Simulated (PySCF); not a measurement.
Al2(mu-Cl)2(H)4 (Al₂Cl₂H₄), SMILES [AlH2][Cl].[Cl][AlH2] (of the two monomers; the molecule is their bridged dimer), neutral, multiplicity 1.

Geometry optimised at PBE0-D3(BJ)/def2-SVP. The isomer is the one that the SMILES or the coordinates give; other isomers of the formula were not compared.

The numbers are results of HF/def2-TZVP (PySCF), not measurements.

Symmetry labels are those of the subgroup D2h that the program uses (full group D2h).

Computed valence orbital energies around the gap with their symmetry:
```csv
orbital,symmetry,energy (eV)
HOMO−7,B3g,-15.04
HOMO−6,B3u,-14.60
HOMO−5,Ag,-13.86
HOMO−4,B2u,-13.72
HOMO−3,B1g,-13.65
HOMO−2,B1u,-12.82
HOMO−1,B2g,-12.15
HOMO,B3u,-11.58
LUMO,B2u,1.92
LUMO+1,B1u,2.83
LUMO+2,Ag,2.93
LUMO+3,B3g,3.09
```
